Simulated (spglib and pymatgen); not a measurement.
La(CuO$_{2}$)$_{2}$: monoclinic, a = 8.2179 Å, b = 9.7491 Å, c = 5.8304 Å, α = 90.00°, β = 134.04°, γ = 90.00°.

**Question.** Compute d for (3 -2 1) and (212) and their interplanar angle.

**Answer.** d(3 -2 1) = 1.380 Å, d(212) = 1.316 Å, angle between normals 27.3°; both lie in the zone [-5 -4 7].

**Question.** Compute d for (230) and (3 -2 1) and their interplanar angle.

**Answer.** d(230) = 2.186 Å, d(3 -2 1) = 1.380 Å, angle between normals 60.2°; both lie in the zone [3 -2 -13].

**Question.** Give the spacings of the planes (-1 1 3) and (021) and the angle between them.

**Answer.** d(-1 1 3) = 1.616 Å, d(021) = 3.178 Å, angle between normals 32.8°; both lie in the zone [-5 1 -2].

The structure is the DFT-relaxed one (GGA, GGA+U or r2SCAN) of Materials Project entry mp-9416. (spglib and pymatgen; tolerance 0.01 Å.)
